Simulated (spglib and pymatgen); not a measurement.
Space group Amm2 (No. 38); a = 3.697 Å, b = 3.831 Å, c = 9.826 Å, α = β = γ = 90.00°

```json
[
 {"atom": "Hf", "site": "2b", "symmetry": "mm2", "x": "0.5000", "y": "0.5000", "z": "0.3597"},
 {"atom": "Sc", "site": "2a", "symmetry": "mm2", "x": "0.0000", "y": "0.0000", "z": "0.1421"},
 {"atom": "Si", "site": "2b", "symmetry": "mm2", "x": "0.5000", "y": "0.5000", "z": "0.0810"},
 {"atom": "Si", "site": "2a", "symmetry": "mm2", "x": "0.0000", "y": "0.0000", "z": "0.4173"}
]
```

### Question
Do the factor-group analysis of the Γ-point phonons.

### Answer
Point group mm2, 4 atoms in the primitive cell, 12 modes. Γ = 4A1 + 4B1 + 4B2. Acoustic: A1 + B1 + B2. IR active: 3A1 + 3B1 + 3B2. Raman active: 3A1 + 3B1 + 3B2. Silent: none. (Labels as in phonopy's character tables, standard setting.)

Structure: Materials Project mp-1224306, relaxed with DFT. Worked out with spglib and pymatgen to 0.01 Å.
